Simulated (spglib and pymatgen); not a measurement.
SrLiGaF6: a form to analyse

A powder of SrLiGaF6 is trigonal.

Simulated powder pattern, Co Kα, λ = 1.79026 Å (kinematic, ideal powder, no thermal factors, no anomalous dispersion; the 18 strongest lines at most, above 1 %, up to 2θ = 90°):

| 2θ (°) | I/Imax (%) |
|---|---|
| 22.79 | 6.5 |
| 24.86 | 41 |
| 30.29 | 100 |
| 37.78 | 10 |
| 40.02 | 17 |
| 44.98 | 18 |
| 46.53 | 6.8 |
| 46.55 | 5.8 |
| 47.69 | 4.5 |
| 51.00 | 20 |
| 56.21 | 4.1 |
| 57.87 | 45 |
| 63.96 | 4.1 |
| 66.70 | 8.9 |
| 66.73 | 21 |
| 71.22 | 4.2 |
| 72.69 | 15 |
| 80.72 | 7.9 |

Problem. Index the lines and give the lattice centring and cell parameters.

Solution. Centring P, a = b = 5.232 Å, c = 10.468 Å, α = β = 90.00°, γ = 120.00°. Lines: 22.79° (1 0 -1 0), 24.86° (1 0 -1 1), 30.29° (1 0 -1 2), 37.78° (1 0 -1 3), 40.02° (1 1 -2 0), 44.98° (1 1 -2 2)+(2 -1 -1 2), 46.53° (1 0 -1 4), 46.55° (2 0 -2 0), 47.69° (2 0 -2 1), 51.00° (2 0 -2 2), 56.21° (2 0 -2 3), 57.87° (2 -1 -1 4)+(1 1 -2 4), 63.96° (3 -1 -2 1)+(2 1 -3 1), 66.70° (1 0 -1 6), 66.73° (3 -1 -2 2)+(2 1 -3 2), 71.22° (3 -1 -2 3)+(2 1 -3 3), 72.69° (3 0 -3 0), 80.72° (2 0 -2 6). The structure behind the pattern has space group P-31c (No. 163); the lines alone need not fix it.

Structure: Materials Project mp-1208619, relaxed with DFT. Analysis: spglib and pymatgen, 0.01 Å.
